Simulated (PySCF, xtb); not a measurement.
BCl₂H₃O₂Si, SMILES OB(O)[SiH](Cl)Cl.

xtb with GFN2-xTB at its own geometry gives an orbital gap of 4.40 eV and a dipole moment of 4.16 D.

Geometry: B3LYP-D3(BJ)/def2-SVP. The structure was generated by enumeration, and PubChem lists no compound with its InChIKey, so it may never have been made. The values are those of a single conformer.

Task: What does PySCF with PBE/def2-TZVP give? (An estimate is asked for; the answer gives what the named calculation found.)

Result: gap 5.15 eV (levels -7.06 and -1.91 eV), dipole 1.87 D.
